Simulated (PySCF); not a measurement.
The molecule SiF+, closed-shell singlet (lowest of 2S+1 = 1, 3, 5 at CCSD(T)/def2-TZVPP on PBE0 minima; our sources give no spin for the ground state, which may be another).

Seven points along R, fitted to fifth degree in 1/R; most abundant isotopes. In def2 and cc sets the state is the lowest found near the PBE0 minimum, followed along R. The singlet is held restricted.

Rows in STO-3G carry no dispersion term and start afresh at each structure.

The values were computed with PySCF for STO-3G rows. Values without a source in brackets are computed.

Energies at HF/STO-3G:

```json
[
 {"R (Å)": "1.428810", "E (hartree)": "-383.43473678"},
 {"R (Å)": "1.467219", "E (hartree)": "-383.44212896"},
 {"R (Å)": "1.502555", "E (hartree)": "-383.44542451"},
 {"R (Å)": "1.542501", "E (hartree)": "-383.44580411"},
 {"R (Å)": "1.582446", "E (hartree)": "-383.44325716"},
 {"R (Å)": "1.628536", "E (hartree)": "-383.43738484"},
 {"R (Å)": "1.682309", "E (hartree)": "-383.42742579"}
]
```

Task: With a reduced mass of 11.3148 u, find the minimum, the force constant and the constants.

Result: A fifth-degree polynomial in 1/R puts the minimum at r_e = 1.5269 Å with force constant 862 N/m. Then ω_e = (1/2πc)√(k/μ) = 1137 cm⁻¹ and B_e = h/(8π²cμr_e²) = 0.6390 cm⁻¹; the cubic and quartic terms give α_e = 0.0034 and ω_e x_e = 3.4 cm⁻¹.
